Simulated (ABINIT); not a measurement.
**Worked example: self-consistent single point of HgTe (F-43m, 2 atoms in the cell) in ABINIT**

Level of theory: PBE, norm-conserving pseudopotentials (PseudoDojo nc-sr-05 PBE standard) (plane waves; ABINIT).

Input as run:

```
# HgTe, PseudoDojo nc-sr-05 PBE standard
pp_dirpath "./"
pseudos "Hg.upf, Te.upf"
acell 3*1.0
rprim
         0.0000000000    6.2142944410    6.2142944410
         6.2142944410    0.0000000000    6.2142944410
         6.2142944410    6.2142944410    0.0000000000
natom 2
ntypat 2
znucl 80 52
typat 1 2
xred
         0.0000000000    0.0000000000    0.0000000000
         0.2500000000    0.2500000000    0.2500000000
ecut 82 Ry
ixc 11
occopt 3
tsmear 0.00183747
nband 24
kptopt 1
ngkpt 9 9 9
nshiftk 1
shiftk 0 0 0
nstep 50
tolvrs 1.0e-11
prtwf 0
prtden 0
```

Output (repeated stretches shortened):

```
 Symmetries : space group F-4 3 m (#216); Bravais cF (face-center cubic)

 -outvars: echo values of preprocessed input variables --------
            acell      1.0000000000E+00  1.0000000000E+00  1.0000000000E+00 Bohr
             ecut      4.10000000E+01 Hartree
              ixc          11
         kptrlatt        9    0    0      0    9    0      0    0    9
          kptrlen      7.90950553E+01
            natom           2
            nband          24
            ngfft          54      54      54
             nkpt          35
            nstep          50
             nsym          24
           ntypat           2
           occopt           3
            rprim      0.0000000000E+00  6.2142944410E+00  6.2142944410E+00
                       6.2142944410E+00  0.0000000000E+00  6.2142944410E+00
                       6.2142944410E+00  6.2142944410E+00  0.0000000000E+00
          spgroup         216
           tolvrs      1.00000000E-11
           tsmear      1.83747000E-03 Hartree
            typat      1  2
             xred      0.0000000000E+00  0.0000000000E+00  0.0000000000E+00
                       2.5000000000E-01  2.5000000000E-01  2.5000000000E-01
            znucl       80.00000   52.00000

== DATASET  1 ==================================================================

 Exchange-correlation functional for the present dataset will be:
  GGA: Perdew-Burke-Ernzerhof functional - ixc=11
 Citation for XC functional:
  J.P.Perdew, K.Burke, M.Ernzerhof, PRL 77, 3865 (1996)

 Real(R)+Recip(G) space primitive vectors, cartesian coordinates (Bohr,Bohr^-1):
 R(1)=  0.0000000  6.2142944  6.2142944  G(1)= -0.0804597  0.0804597  0.0804597
 R(2)=  6.2142944  0.0000000  6.2142944  G(2)=  0.0804597 -0.0804597  0.0804597
 R(3)=  6.2142944  6.2142944  0.0000000  G(3)=  0.0804597  0.0804597 -0.0804597
 Unit cell volume ucvol=  4.7996048E+02 bohr^3
 Angles (23,13,12)=  6.00000000E+01  6.00000000E+01  6.00000000E+01 degrees

 getcut: wavevector=  0.0000  0.0000  0.0000  ngfft=  54  54  54
         ecut(hartree)=     41.000   => boxcut(ratio)=   2.13245

12 -101130 3 -1 1262                          pspcod,pspxc,lmax,lloc,mmax
     nproj     2     2     2     1

12 -101130 3 -1 1294                          pspcod,pspxc,lmax,lloc,mmax
     nproj     3     2     2     2

   2.42046963E+03                                ecore*ucvol(ha*bohr**3)

_setup2: Arith. and geom. avg. npw (full set) are    6018.010    6017.994

--- !BeginCycle
solver: {iscf: 7, nstep: 50, nline: 4, wfoptalg: 0, }
tolerances: {tolvrs: 1.00E-11, }
...

     iter   Etot(hartree)      deltaE(h)  residm     vres2
 ETOT  1  -271.06443070650    -2.711E+02 1.021E+00 2.005E+02
 ETOT  2  -271.41180604295    -3.474E-01 1.249E-02 5.902E+01
 ETOT  3  -271.41785970261    -6.054E-03 4.272E-03 1.735E+00
 ETOT  4  -271.41794859011    -8.889E-05 1.352E-03 3.513E-01
 ETOT  5  -271.41796133132    -1.274E-05 1.578E-03 6.972E-02
 ETOT  6  -271.41796369861    -2.367E-06 3.407E-04 2.938E-03
 ETOT  7  -271.41796382553    -1.269E-07 5.816E-04 6.833E-05
 ETOT  8  -271.41796383036    -4.827E-09 2.345E-04 2.052E-06
 ETOT  9  -271.41796383054    -1.837E-10 3.030E-04 2.053E-08
 ETOT 10  -271.41796383056    -1.296E-11 1.926E-04 2.284E-09
 ETOT 11  -271.41796383056    -6.480E-12 2.381E-04 3.405E-10
 ETOT 12  -271.41796383056     4.889E-12 1.384E-04 6.963E-12

 At SCF step   12       vres2   =  6.96E-12 < tolvrs=  1.00E-11 =>converged.

 Cartesian components of stress tensor (hartree/bohr^3)
  sigma(1 1)= -3.97805703E-05  sigma(3 2)=  0.00000000E+00
  sigma(2 2)= -3.97805703E-05  sigma(3 1)=  0.00000000E+00
  sigma(3 3)= -3.97805703E-05  sigma(2 1)=  0.00000000E+00

 ----iterations are completed or convergence reached----

 reduced coordinates (array xred) for    2 atoms
       0.000000000000      0.000000000000      0.000000000000
       0.250000000000      0.250000000000      0.250000000000
 cartesian forces (eV/Angstrom) at end:
    1     -0.00000000000000    -0.00000000000000     0.00000000000000
    2      0.00000000000000     0.00000000000000    -0.00000000000000
 frms,max,avg= 2.6665672E-28 4.1777080E-28   0.000E+00  0.000E+00  0.000E+00 e/A
 length scales=  1.000000000000  1.000000000000  1.000000000000 bohr
              =  0.529177208590  0.529177208590  0.529177208590 angstroms
 Fermi (or HOMO) energy (hartree) =   0.15825   Average Vxc (hartree)=  -0.33122
 Eigenvalues (hartree) for nkpt=  35  k points:
 kpt#   1, nband= 24, wtk=  0.00137, kpt=  0.0000  0.0000  0.0000 (reduced coord)
  -4.06668   -2.16771   -2.16771   -2.16771   -1.18988   -1.18988   -1.18988   -1.18971
  -1.18971   -0.27165   -0.10342   -0.10342   -0.10342   -0.08618   -0.08618    0.12434
   0.15566    0.15566    0.15566    0.31512    0.31512    0.31512    0.39430    0.50913
      occupation numbers for kpt#   1
   2.00000    2.00000    2.00000    2.00000    2.00000    2.00000    2.00000    2.00000
   2.00000    2.00000    2.00000    2.00000    2.00000    2.00000    2.00000    2.00000
   1.60750    1.60750    1.60750    0.00000    0.00000    0.00000    0.00000    0.00000
 prteigrs : prtvol=0 or 1, do not print more k-points.

--- !EnergyTerms
comment             : Components of total free energy in Hartree
kinetic             :  1.04564056178455E+02
hartree             :  8.38995661814147E+01
xc                  : -5.21608817089287E+01
Ewald energy        : -1.41645547007184E+02
psp_core            :  5.04306030895327E+00
local_psp           : -2.47774833689965E+02
non_local_psp       : -2.33433657724952E+01
internal            : -2.71417945509751E+02
'-kT*entropy'       : -1.83208081361197E-05
total_energy        : -2.71417963830559E+02
total_energy_eV     : -7.38565840029293E+03
band_energy         : -3.40675367007994E+01
...

-Cartesian components of stress tensor (GPa)         [Pressure=  1.1704E+00 GPa]
- sigma(1 1)= -1.17038459E+00  sigma(3 2)=  0.00000000E+00
- sigma(2 2)= -1.17038459E+00  sigma(3 1)=  0.00000000E+00
- sigma(3 3)= -1.17038459E+00  sigma(2 1)=  0.00000000E+00

 Calculation completed.
```

The run converged in 12 iterations.

The starting cell has typed, rounded lattice constants, without a prior relaxation at this level. Its lattice was rescaled by a random factor within 2.5 % of one. The run gives no clean gap (levels at the Fermi energy touch, overlap or are partly filled at this smearing), which alone does not show that the compound is a metal.

Cost on one core of a shared machine: roughly 5 min.
